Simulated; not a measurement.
**H_i (bond centre, by O) in KTlO2 (R-3m): charge-transition levels and formation energies**

Aim: at which Fermi levels does H_i (bond centre, by O) in KTlO2 (R-3m) change its charge? The model is a cell of 72 host atoms with 1 H put in.

Calculated with an electronic-structure code; place-levels on PBEsol runs: charge-transition levels and formation energies with image-charge correction and potential alignment at the atomic sites.

## 1. Starting point

The cell holds 73 atoms: 18 K, 18 Tl, 36 O and 1 H. Cell: a = 10.338 Å, b = 10.338 Å, c = 12.752 Å, α = 74.3°, β = 74.3°, γ = 60.0°. It derives from KTlO2 (space group R-3m). Nearest the centre at fractional (0.378, 0.545, 0.549): H73 at 0.00 Å, Tl46 at 1.16 Å, O39 at 1.16 Å, O36 at 2.49 Å, O12 at 2.49 Å, Tl62 at 2.70 Å, Tl38 at 2.70 Å, O47 at 2.70 Å.

Known beforehand: the electronic dielectric constant, (5.59, 5.59, 3.87), and the static one, (15.92, 15.92, 8.67), computed on the host (DFPT, PBEsol).

The cell's shortest repeat is 10.3 Å.

## 2. The runs of each charge state

Levels follow from differences of total energies between charge states, each relaxed by itself.

Each atom starts 0.03 Å or so off its site in a random direction. Forces are taken at one point at (¼, ¼, ¼). The cell holds 1 electron more than the neutral one, with a uniform background that keeps it neutral on the whole.

One of the inputs; charge, spin and start change from state to state.

Input file qm1.relax/input.yaml:

```yaml
crystal:
  lattice:
    - [-5.1689312, 8.95285146, 0.0]
    - [-10.3378624, 0.0, 0.0]
    - [-3.44595413, 1.98952255, 12.11551207]
  atoms:
    - { symbol: K, position: [0.16666667, 0.16666667, 0.25] }
    - { symbol: Tl, position: [0.0, 0.0, 0.0] }
[... 9 atom lines left out ...]
    - { symbol: O, position: [0.244174, 0.57750734, 0.40121699] }
    - { symbol: K, position: [0.16666667, 0.5, 0.75] }
[... 1 atom line left out ...]
    - { symbol: O, position: [0.08915933, 0.42249266, 0.59878301] }
[... 4 atom lines left out ...]
    - { symbol: O, position: [0.244174, 0.91084067, 0.40121699] }
    - { symbol: K, position: [0.16666667, 0.83333333, 0.75] }
    - { symbol: Tl, position: [0.0, 0.66666667, 0.5] }
    - { symbol: O, position: [0.08915933, 0.755826, 0.59878301] }
[... 4 atom lines left out ...]
    - { symbol: O, position: [0.57750734, 0.244174, 0.40121699] }
    - { symbol: K, position: [0.5, 0.16666667, 0.75] }
[... 3 atom lines left out ...]
    - { symbol: K, position: [0.5, 0.5, 0.25] }
[... 2 atom lines left out ...]
    - { symbol: O, position: [0.57750734, 0.57750734, 0.40121699] }
    - { symbol: K, position: [0.5, 0.5, 0.75] }
    - { symbol: Tl, position: [0.33333333, 0.33333333, 0.5] }
    - { symbol: O, position: [0.42249266, 0.42249266, 0.59878301] }
[... 6 atom lines left out ...]
    - { symbol: Tl, position: [0.33333333, 0.66666667, 0.5] }
    - { symbol: O, position: [0.42249266, 0.755826, 0.59878301] }
[... 14 atom lines left out ...]
    - { symbol: Tl, position: [0.66666667, 0.33333333, 0.5] }
    - { symbol: O, position: [0.755826, 0.42249266, 0.59878301] }
[... 6 atom lines left out ...]
    - { symbol: Tl, position: [0.66666667, 0.66666667, 0.5] }
[... 2 atom lines left out ...]
    - { symbol: H, position: [0.377986, 0.544653, 0.549063] }
  host:
    repeats: [3, 3, 2]
    atoms:
      - { symbol: K, position: [0.5, 0.5, 0.5] }
      - { symbol: Tl, position: [0.0, 0.0, 0.0] }
      - { symbol: O, position: [0.26747799, 0.26747799, 0.19756602] }
      - { symbol: O, position: [0.73252201, 0.73252201, 0.80243398] }
total_charge: -1
basis:
  ecutwfc: 420
  xc_grid: 2
hamiltonian:
  xc: pbesol
kpoints:
  mp_grid: { grid: [1, 1, 1], shift: [0.25, 0.25, 0.25] }
scf:
  occupations: { method: fixed }
  max_iter: 80
output:
  forces: true
  charged_corrections:
    epsilon: [5.59, 5.59, 3.87]
    static_epsilon: [15.92, 15.92, 8.67]
    defect_position: [0.377986, 0.544653, 0.549063]
relax:
  f_tol: 0.02
  max_steps: 80
  random_displacement: { amplitude: 0.03, seed: 9712 }
checkpoint:
  write: "../qm1.relax.run"
  compress: false
  write_wavefunctions: true
  write_every: 100000
```

Launch:

```bash
> dft run input.yaml --threads 4 --pin off --max-ram 6594MiB --backend cpu --events-out ev --progress --plain --runs-dir out
```

The run of this state that the levels use, under PBEsol:

Input file qm1.point/input.yaml:

```yaml
crystal:
  checkpoint: "../qm1.relax.run"
  host: checkpoint
total_charge: -1
basis:
  ecutwfc: 420
  xc_grid: 2
hamiltonian:
  xc: pbesol
kpoints:
  mp_grid: { grid: [1, 1, 1], shift: [0.25, 0.25, 0.25] }
scf:
  occupations: { method: fixed }
  max_iter: 80
output:
  forces: true
  eigenvalues: true
  charged_corrections:
    epsilon: [5.59, 5.59, 3.87]
    static_epsilon: [15.92, 15.92, 8.67]
    defect_position: [0.377986, 0.544653, 0.549063]
  eigenstates: { localisation: true }
  populations: true
  band_densities: [{ bands: [v1, v1] }, { bands: [c1, c1] }]
  write_density: true
  write_potential: true
  volumetric_format: npy
  elf: true
checkpoint:
  read: "../qm1.relax.run"
  write: "../qm1.point.run"
  compress: false
  write_wavefunctions: false
  write_every: 100000
```

Relaxations under PBEsol at one point at (¼, ¼, ¼); times on 4 threads of Arm Neoverse V2, shared host:

```csv
charge,moment (μB),occupations,outcome,steps,largest displacement against the far atoms (Å),time
−1,0,fixed,converged,8,0.72,2.8 min
0,1,fixed,converged,12,0.75,7.9 min
+1,0,fixed,converged,10,0.77,3.5 min
```

Single points under PBEsol at one point at (¼, ¼, ¼); times on 4 threads of Arm Neoverse V2, shared host:

```csv
charge,moment (μB),occupations,outcome,time
−1,0,fixed,converged,21 s
0,1,fixed,converged,45 s
+1,0,fixed,converged,20 s
```

Distances (Å) from H73 to the nearest atoms after relaxation with PBEsol:

```csv
charge,moment (μB),1.,2.,3.,4.,5.,6.
−1,0,O 0.98,Tl 2.16,K 2.59,K 2.60,Tl 2.75,Tl 2.76
0,1,O 0.98,Tl 2.16,K 2.58,K 2.58,Tl 2.78,Tl 2.78
+1,0,O 0.97,Tl 2.18,K 2.56,K 2.57,O 2.80,Tl 2.80
```

## 3. place-levels, PBEsol

A charged cell interacts with its images and the background, and its potential has another zero than the host's. place-levels removes the first by a point-charge model, screened by the static dielectric constant since the ions have relaxed around the charge, and the second by comparing potentials at atoms far from the defect.

The host is a run of the defect-free crystal in the same cutoffs, grids and k-points, so that basis and sampling errors cancel in part in the differences. The host is run in a cell of 4 atoms on a matching mesh. Its band edges are searched through the zone by a band path, so the gap is smaller than, or equal to, that on the mesh. Chemical potentials are energies per atom of H (H2 molecule), run with the same functional and cutoff.

Input file levels.point.yaml:

```yaml
host:
  run: host.point.run
states: [qm1.point.run, q0_M1.point.run, qp1.point.run]
geometry_from:
  qm1.point.run: qm1.relax.run
  q0_M1.point.run: q0_M1.relax.run
  qp1.point.run: qp1.relax.run
  host.point.run: host.relax.run
chemical_potentials:
  H:
    energy: -15.609288
    dataset: "<sha256 of the dataset>"
```

Launch:

```bash
> dft place-levels levels.point.yaml -- --threads 4 --pin off --max-ram 6594MiB
```

Numbers of over 12 decimals in the logs are rounded to 6 here.

Log:

```text
[... repeated set-up lines and file paths are left out, and long positions are rounded to six places ...]
(+1/0) 0.962 eV above the valence edge (+1.109 eV without the band-filling correction), in the conduction band; not on the lower envelope
(0/-1) 0.953 eV above the valence edge (+1.305 eV without the band-filling correction), 0.000 eV under the conduction edge; not on the lower envelope
(+1/-1) 0.958 eV above the valence edge (+1.207 eV without the band-filling correction), in the conduction band: charges between them are lowest nowhere
formation energy of charge +1: -1.439 eV with the Fermi level at the valence edge
formation energy of charge 0: -0.477 eV with the Fermi level at the valence edge
formation energy of charge -1: +0.476 eV with the Fermi level at the valence edge
  edges by pbesol, gap 0.953 eV; the host is sampled to repeats of 10.34 Å
  the defect's cells are sampled to repeats of 10.34 Å, like sampling
  charge +1: -250812.4750 eV with its correction of +0.178 eV, at epsilon [15.92, 15.92, 8.67], aligned at sites: +0.0421 eV, mean over 36 atomic sites at or beyond 5.17 Å from the defect at [0.3780, 0.5447, 0.5491], with +0.006355 for the charge's moments [...]
  charge 0: +0.000 eV for its dipole among its images, +0.000 omitted
  charge -1: -250794.9958 eV with its correction of -0.004 eV, at epsilon [15.92, 15.92, 8.67], aligned at sites: +0.1397 eV, mean over 36 atomic sites at or beyond 5.17 Å from the defect at [0.3780, 0.5447, 0.5491], with -0.005448 for the charge's moments [...]
  of states[2] (qp1.point.run): how wide its charge is, is not read beside other atoms or cores, and a band state would take no correction. [...]
  of states[1] (q0_M1.point.run): a band-filling correction moves a carrier to the host's band edge, which changes its energy by -0.147 eV; its displacements don't fall off away from the defect: farther atoms stand 0.025 Å off the host's places. [...]
  of states[0] (qm1.point.run): how wide its charge is, is not read beside other atoms or cores, and a band state would take no correction. [...]
```

It took 0.18 s on 4 threads of Arm Neoverse V2, shared host.

Levels between the charges placed, in eV above the valence top:

```csv
,gap (eV),(+1/0),(0/−1)
PBEsol,0.95,0.96,0.95
```

Corrections by state:

```csv
charge,moment (μB),image terms and alignment (eV),band filling (eV),ε used,"over the lowest of its charge, as the program ranks them, band filling apart (eV)"
+1,0.0,0.178,-,"principal values (8.67, 15.92, 15.92)",0.000
0,1.0,0.000,-0.147,-,0.000
−1,0.0,-0.004,-0.498,"principal values (8.67, 15.92, 15.92)",0.000
```

From the program's caveats on the states, each cut to its opening words:

- charge +1, −1: how wide its charge is, is not read beside other atoms or cores, and a band state would take no correction
- charge +1: its displacements don't fall off away from the defect: farther atoms stand 0.03 Å off the host's places
- charge 0 (1 μB): a band-filling correction moves a carrier to the host's band edge, which changes its energy by -0.147 eV
- charge 0 (1 μB): its displacements don't fall off away from the defect: farther atoms stand 0.025 Å off the host's places
- charge −1: a band-filling correction moves a carrier to the host's band edge, which changes its energy by -0.498 eV
- charge −1: its alignment with the host at atomic sites is doubtful: the mean over the far sites moves by -0.0700 eV from their farther parts to their nearer, more than [...]
- charge −1: its displacements don't fall off away from the defect: farther atoms stand 0.023 Å off the host's places

Formation energies (eV), elemental references (Δμ(H) = 0.00 eV):

```csv
charge,Fermi level at the valence top,at the conduction bottom
+1,-1.44,-0.49
0,-0.48,-0.48
−1,0.48,-0.48
```

## 4. Outcome

```json
{"gap of the host": "0.95 eV (PBEsol)", "level (plus 1/0)": "0.96 eV above the valence top, past the conduction bottom, not a change between lowest states (1.11 eV above the valence top without the band-filling term)", "level (0/minus 1)": "0.95 eV above the valence top, at the conduction bottom, not a change between lowest states (1.30 eV above the valence top without the band-filling term)", "lowest of the charges placed, just above the valence top (0.02 eV)": "+1", "lowest of the charges placed, just below the conduction bottom (0.02 eV)": "+1", "lowest formation energy at mid-gap of the charges run, elemental references": "-0.96 eV"}
```

**Reading.** Of the charges placed (−1, 0 and +1), +1 is the lowest from 0.02 eV above the valence top to 0.02 eV below the conduction bottom, a gap of 0.95 eV. Charges above +1 were not placed, so these runs say nothing of levels that involve them. States placed: +1 at 0 μB; 0 at 1 μB; −1 at 0 μB. Other spin states or structures, where not listed, weren't placed. The program finds carriers beyond a band edge of the host and adds a band-filling term at charge −1 (-0.50 eV) and 0 (-0.15 eV); steps to such a charge show no bound level, and a defect level inside a band would be read the same way. H is taken at its element; compounds, which aren't counted here, bound the chemical potentials and would shift these formation energies. The lowest formation energy (elemental references) is negative across the gap, so the defect would form by itself: these chemical potentials lie beyond what competing compounds allow, or the host is unstable against it. The program doubts the alignment of potentials for at least one state, a sign that the cell is small. Limits: one k-point off the zone centre stands for the whole zone; PBEsol makes the gap too small and tends to spread out bound carriers; where a gas molecule sets a chemical potential or the host's formation energy, its binding is uncorrected; spin–orbit coupling, which can matter with heavy atoms, is left out.

[Logs are printed without paths, hosts, clocks, repeated set-up lines and the standing remarks that a program may print on its own settings, such as how far it seeks lower states.]

[Hosts, paths, dates, database ids (printed as entryN), source tags and the programs' standing remarks are cut or masked in the printed files.]

[Where a table of states has a column of steps, it counts the stored structures, which are thinned; the runs took as many ionic steps or more.]

[A defect's name tells the site on which it was built; relaxed atoms can leave that site.]

[For some hosts the program warned that the k-mesh of the response run may be too coarse for force constants and the static dielectric constant; such warnings are not shown here.]
